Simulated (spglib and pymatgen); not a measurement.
Rb₂Li₁₄Pb₃O₁₄: a form to analyse

Space group Immm (No. 71); a = 7.3841 Å, b = 8.0990 Å, c = 13.0477 Å, α = β = γ = 90.00°

| atom | site | symmetry | x | y | z |
|---|---|---|---|---|---|
| Rb | 4f | 2mm | 0.2346 | 0.5000 | 0.0000 |
| Li | 4h | m2m | 0.5000 | 0.1580 | 0.0000 |
| Li | 8l | m.. | 0.0000 | 0.3544 | 0.2304 |
| Li | 16o | 1 | 0.2717 | 0.1564 | 0.1349 |
| Pb | 4i | mm2 | 0.0000 | 0.0000 | 0.2716 |
| Pb | 2a | mmm | 0.0000 | 0.0000 | 0.0000 |
| O | 8m | .m. | 0.2917 | 0.0000 | 0.2509 |
| O | 4e | 2mm | 0.2949 | 0.0000 | 0.0000 |
| O | 8l | m.. | 0.0000 | 0.1867 | 0.1271 |
| O | 8l | m.. | 0.0000 | 0.2181 | 0.3707 |

Primitive lattice vectors (Å):
```
-3.6920   4.0495   6.5239
 3.6920  -4.0495   6.5239
 3.6920   4.0495  -6.5239
```

**Question.** Give the reciprocal lattice vectors (with 2π) and the volume of the Brillouin zone.

**Answer.** rows in 1/Å:
```
0.0000  0.7758  0.4816
0.8509  0.0000  0.4816
0.8509  0.7758  0.0000
```

Zone volume 0.6358 Å⁻³.

**Question.** Reduce the Γ-centred 6×6×6 Monkhorst–Pack mesh by symmetry and time reversal: how many points are left?

**Answer.** 46 of 216.

**Question.** Give a standard band path and its points in this reciprocal basis.

**Answer.** This is not unique; one that fits is the path of Hinuma et al. (seekpath, lattice type oI1): Γ–X, X–F_2, Σ_0–Γ, Γ–Y_0, U_0–X, Γ–R, R–W, W–S, S–Γ, Γ–T, T–W.

| point | k1 | k2 | k3 |
|---|---|---|---|
| Γ | 0.0000 | 0.0000 | 0.0000 |
| X | 0.5000 | 0.5000 | -0.5000 |
| F_2 | 0.3301 | 0.6699 | -0.3301 |
| Σ_0 | -0.3301 | 0.3301 | 0.3301 |
| Y_0 | 0.3463 | -0.3463 | 0.3463 |
| U_0 | 0.6537 | 0.3463 | -0.3463 |
| R | 0.0000 | 0.5000 | 0.0000 |
| W | 0.2500 | 0.2500 | 0.2500 |
| S | 0.5000 | 0.0000 | 0.0000 |
| T | 0.0000 | 0.0000 | 0.5000 |

Coordinates from mp-504810 of the Materials Project (computed, not measured). Worked out with spglib and pymatgen to 0.01 Å.
